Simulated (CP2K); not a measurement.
Worked example: self-consistent single point of the (111) slab of Pd (cut from a parent of space group no. 225; 3 atoms in the cell) in CP2K.

Method: PBE, GPW, DZVP-MOLOPT-SR-GTH basis, GTH-PBE potentials (GTH_POTENTIALS) (CP2K).

The change in words: vacuum of 6 angstrom (first run: 14 Å); SURFACE_DIPOLE_CORRECTION: default → T. Reference geometry:
```
Pd
1.0
    2.75890     0.00000     0.00000
    1.37945     2.38928     0.00000
    0.00000     0.00000    18.50530
Pd
3
Direct
  0.33333   0.33333   0.37827
  0.66667   0.66667   0.50000
  0.00000   0.00000   0.62173
```

Reference input (self-consistent single point, DFT PBE, GPW, DZVP-MOLOPT-SR-GTH basis, GTH-PBE potentials (GTH_POTENTIALS)): CUTOFF = 500 Ry; REL_CUTOFF = 50 Ry; SMEAR/METHOD = FERMI_DIRAC; ELECTRONIC_TEMPERATURE = 1160.45 K; KPOINTS/SCHEME = MONKHORST-PACK 6 6 1; GAMMA_CENTERED = T; XC_FUNCTIONAL = PBE; Pd/BASIS_SET = DZVP-MOLOPT-SR-GTH; Pd/POTENTIAL = GTH-PBE-q18; METHOD = GPW; EPS_DEFAULT = 1e-10; NGRIDS = 5. This run's input differs from it in these lines:

```diff
@@ -11,2 +11,4 @@
     POTENTIAL_FILE_NAME GTH_POTENTIALS
+    SURFACE_DIPOLE_CORRECTION T
+    SURF_DIP_DIR Z
     &QS
@@ -65,3 +67,3 @@
       B 1.37944900 2.38927500 0.00000000
-      C 0.00000000 0.00000000 18.50530100
+      C 0.00000000 0.00000000 10.50530100
       PERIODIC XYZ
@@ -70,5 +72,5 @@
       SCALED
-      Pd       0.33333300     0.33333300     0.37827000
-      Pd       0.66666700     0.66666700     0.50000200
-      Pd       0.00000000     0.00000000     0.62173000
+      Pd       0.33333300     0.33333300     0.28557000
+      Pd       0.66666700     0.66666700     0.50000400
+      Pd       0.00000000     0.00000000     0.71443000
     &END COORD
```

Output, abridged:

```
 SCF WAVEFUNCTION OPTIMIZATION

  Step     Update method      Time    Convergence         Total energy    Change

 *******************************************************************************
 *   ___                                                                       *
 *  /   \                                                                      *
 * [ABORT]                                                                     *
 *  \___/       Dipole correction needs more vacuum space above the surface    *
 *    |                                                                        *
   [... lines left out ...]
 * / \                                                    surface_dipole.F:207 *
 *******************************************************************************

 ===== Routine Calling Stack =====

            9 calc_dipsurf_potential
            8 qs_ks_build_kohn_sham_matrix
            7 rebuild_ks_matrix
            6 qs_ks_update_qs_env
            5 scf_env_do_scf_inner_loop
            4 scf_env_do_scf
            3 qs_energies
            2 qs_forces
            1 CP2K
Abort(1) on node 0 (rank 0 in comm 0): application called MPI_Abort(MPI_COMM_WORLD, 1) - process 0
```

The program stopped with an error. 

The starting cell has typed, rounded lattice constants, without a prior relaxation at this level. The slab is cut from that crystal, and its faces are unrelaxed. Its lattice was rescaled by up to half a per cent. Values carry the incompleteness of an atom-centred basis.
